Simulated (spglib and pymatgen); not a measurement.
Space group I4/mmm (No. 139); a = b = 7.2204 Å, c = 4.1453 Å, α = β = γ = 90.00°

```csv
atom,site,symmetry,x,y,z
Be,8j,m2m.,0.0000,0.2122,0.5000
Be,8i,m2m.,0.0000,0.3485,0.0000
Be,8f,..2/m,0.2500,0.2500,0.2500
V,2a,4/mmm,0.0000,0.0000,0.0000
```

Task: What layers does a cut along (001) meet, and what is the surface unit cell?

Result: Surface mesh 7.220 Å × 7.220 Å, angle 90.0°, area 52.13 Å². The stacking repeats (up to a lateral shift) every 2.073 Å. Layers (atoms within 0.1 Å grouped), per mesh:

```csv
layer,height (Å),atoms,gap to next (Å)
1,0.00,Be4,1.04
2,1.04,Be8 V,1.04
```

Structure: Materials Project mp-571438, relaxed with DFT. Worked out with spglib and pymatgen to 0.01 Å.
